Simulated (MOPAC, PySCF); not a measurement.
C$_{2}$H$_{6}$N$_{2}$O, SMILES `NC/N=C/O`, neutral singlet in the gas phase. 

Cartesian coordinates (Å):
SMILES: NC/N=C/O
```xyz
11

N     -1.8755     0.4037     0.4386
C     -0.9007    -0.4037    -0.2623
N      0.3837     0.2660    -0.4559
C      1.4052    -0.2879     0.0318
O      2.6386     0.2425    -0.0623
H     -1.5158     0.6541     1.3542
H     -2.0132     1.2758    -0.0629
H     -1.3057    -0.6377    -1.2511
H     -0.7830    -1.3514     0.2838
H      1.4292    -1.2375     0.5770
H      2.5401     1.0704    -0.5608
```
Charge 0, spin multiplicity 1.

All levels are single points at this geometry (r2SCAN-D4/def2-TZVP); Pople sets use spherical d functions. Orbital energies aren't observables, and empty levels follow the basis.

PM7 in MOPAC gives dipole (D) = 1.09.

Q: Estimate the dipole (D) from each of these levels: r2SCAN-D4/def2-TZVP in PySCF; B3LYP/6-311+G** in PySCF; HF/3-21G in PySCF; HF/STO-3G in PySCF; AM1 in MOPAC.

A: 
```csv
level,dipole (D)
r2SCAN-D4/def2-TZVP in PySCF,0.83
B3LYP/6-311+G** in PySCF,0.68
HF/3-21G in PySCF,0.57
HF/STO-3G in PySCF,0.74
AM1 in MOPAC,0.83
```
